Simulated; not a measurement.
Input file for the program: R-CAM-B3LYP/def2-TZVPPD on CHN (SMILES C#N). Files ending in .json are basis or fitting sets from the Basis Set Exchange.

Input for the program:
```yaml
crystal:
  periodic: [false, false, false]
  atoms:
    - {symbol: C, position_ang: [0.67961374, 0.21391318, -0.39599654]}
    - {symbol: N, position_ang: [1.23491063, 0.01474633, 0.58633894]}
    - {symbol: H, position_ang: [0.16018253, 0.39957832, -1.30911524]}
basis:
  gaussian:
    orbitals: def2-TZVPPD.json
hamiltonian:
  xc: {name: CAM-B3LYP}
scf: {lower_state_search: off}
```

The head of its log:

```
Functional definition: CAM-B3LYP
[...]
these checks for a lower state are left out or cut short: stability, starts, cluster_reference, orbital_swaps, neighbouring_geometries, increment
integrals: 0.01 GiB planned
412 factors; their error is unknown
integrals: 0.05 GiB planned
129 factors; integrals over basis functions are off by at most 3.1e-5 eV
mean field: 0.20 GiB planned
mean field evaluation 1: about -2538.8878 eV, gradient 4.0e1 eV
mean field evaluation 2: about -2535.7355 eV, gradient 5.5e1 eV
```

Problem. What total energy does the run end on?

Solution. -93.4171 hartree.
